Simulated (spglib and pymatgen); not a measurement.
Simulated powder pattern, Co Kα, λ = 1.79026 Å (kinematic, ideal powder, no thermal factors, no anomalous dispersion; the 14 strongest lines at most, above 1 %, up to 2θ = 90°):

```
2θ (°)  I/Imax (%)
------  ----------
30.19           45
30.27          100
30.32           42
35.31           12
50.20           41
50.37           38
50.78           18
50.82           21
59.36           11
60.19           13
60.26           13
60.33           12
60.34           12
74.69           12
```

Question: Which structure gives this pattern?
(A) Ga3Te3As, Cm (No. 8), a = 13.9213 Å, b = 4.1721 Å, c = 7.3081 Å, α = γ = 90.00°, β = 98.97°
(B) K2Te2As, Pnma (No. 62), a = 20.1695 Å, b = 8.3473 Å, c = 9.1161 Å, α = β = γ = 90.00°
(C) Sr(GaTe2)2, I422 (No. 97), a = b = 8.3399 Å, c = 6.7507 Å, α = β = γ = 90.00°
(D) K2GaAs2, P2₁/c (No. 14), a = 8.9380 Å, b = 14.4033 Å, c = 11.1535 Å, α = γ = 90.00°, β = 118.08°

Answer: A, Ga3Te3As, Cm (No. 8), a = 13.9213 Å, b = 4.1721 Å, c = 7.3081 Å, α = γ = 90.00°, β = 98.97°

Other candidates: Sr(GaTe2)2, DFT-relaxed, Materials Project mp-33880; K2Te2As, DFT-relaxed, Materials Project mp-29380; K2GaAs2, DFT-relaxed, Materials Project mp-15415.

Coordinates from mp-1224881 of the Materials Project (computed, not measured). By spglib and pymatgen, symprec 0.01 Å.
